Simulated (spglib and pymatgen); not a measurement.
Input:

```
K3AsF6
1.0
    0.00000     4.58386     4.58386
    4.58386     0.00000     4.58386
    4.58386     4.58386     0.00000
K As F
3 1 6
Direct
  0.25000   0.25000   0.25000
  0.75000   0.75000   0.75000
  0.50000   0.50000   0.50000
  0.00000   0.00000   0.00000
  0.22533   0.22533   0.77467
  0.77467   0.77467   0.22533
  0.77467   0.22533   0.22533
  0.22533   0.77467   0.77467
  0.22533   0.77467   0.22533
  0.77467   0.22533   0.77467
```

Problem. Determine the space group and list the independent atoms.

Solution. Cubic, point group m-3m, Pearson symbol cF40; the primitive cell holds 10 atoms. Sites, in one of the equivalent choices of origin:

Space group Fm-3m (No. 225); a = b = c = 9.1677 Å, α = β = γ = 90.00°

| atom | site | symmetry | x | y | z |
|---|---|---|---|---|---|
| K | 8c | -43m | 0.2500 | 0.2500 | 0.2500 |
| K | 4b | m-3m | 0.5000 | 0.5000 | 0.5000 |
| As | 4a | m-3m | 0.0000 | 0.0000 | 0.0000 |
| F | 24e | 4m.m | 0.0000 | 0.0000 | 0.2253 |

Structure: Materials Project mp-1111501, relaxed with DFT. Analysis: spglib and pymatgen, 0.01 Å.
